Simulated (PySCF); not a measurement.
Gas-phase reaction: SnH₂F₂ + 2 H → SnH₄ + 2 F

Method: PySCF energies plus ideal-gas RRHO corrections (1 bar). † marks an energy on the PBE0/def2-TZVP geometry and frequencies; other levels use their own. Open shells (unrestricted): H (multiplicity 2), F (multiplicity 2); the rest are closed-shell singlets. Spin-orbit splitting is ignored; it lowers the true energy and changes the entropy of F. B3LYP is the form with VWN-RPA correlation. Sn: scalar-relativistic def2 core potential, no spin-orbit coupling. SnH₂F₂: computed as isolated molecules; such fragments, hydroxides, amides, oligomers or adducts are transient or little studied in the gas.

```csv
level,"ΔH°(298 K), kJ"
B3LYP/def2-TZVP†,[?]
HF/def2-TZVP†,189
PBE0/def2-QZVP†,352
PBE0/def2-TZVP,344
LDA/def2-TZVP†,[?]
ωB97M-V/def2-TZVP†,[?]
```

Complete the blanks.


- B3LYP/def2-TZVP†, ΔH°(298 K), kJ: 336
- LDA/def2-TZVP†, ΔH°(298 K), kJ: 471
- ωB97M-V/def2-TZVP†, ΔH°(298 K), kJ: 349
